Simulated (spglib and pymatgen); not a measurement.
Space group I4/mmm (No. 139); a = b = 4.077 Å, c = 15.824 Å, α = β = γ = 90.00°

```
atom  site  symmetry       x       y       z
----  ----  --------  ------  ------  ------
Ce      4e       4mm  0.0000  0.0000  0.3249
Ti      4c      mmm.  0.0000  0.5000  0.0000
Ge      4e       4mm  0.0000  0.0000  0.1160
```

Task: Do the factor-group analysis of the Γ-point phonons.

Result: Point group 4/mmm, 6 atoms in the primitive cell, 18 modes. Γ = 2A1g + 2Eg + 3A2u + B2u + 4Eu. Acoustic: A2u + Eu. IR active: 2A2u + 3Eu. Raman active: 2A1g + 2Eg. Silent: B2u. (Labels as in phonopy's character tables, standard setting.)

The structure is the DFT-relaxed one (GGA, GGA+U or r2SCAN) of Materials Project entry mp-1077736. (spglib and pymatgen; tolerance 0.01 Å.)
